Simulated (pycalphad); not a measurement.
# Effect of Al content in Li-Al

All values are pycalphad results on the COST 507 light-alloy database (1999) (1 atm), not direct measurements. The data set is of 1999 and partly superseded. Amounts are mole fractions of atoms.

Q: One of these alloys has its liquidus at 227 °C, its solidus at 175 °C, and holds bcc 0.92, AL4LI9 0.08 at 37 °C. Which?
A) Li-2.481Al (wt.%)
B) Li-13.63Al (wt.%)
C) Li-9.402Al (wt.%)
D) Li-17.58Al (wt.%)

A: C, Li-9.402Al (wt.%). The others: Li-2.481Al (wt.%), liquidus 177, solidus 175; Li-13.63Al (wt.%), liquidus 257, solidus 175; Li-17.58Al (wt.%), liquidus 281, solidus 175

Database names, with the compositions (at.%) that they take in these runs: AL4LI9: Li 69 Al 31.
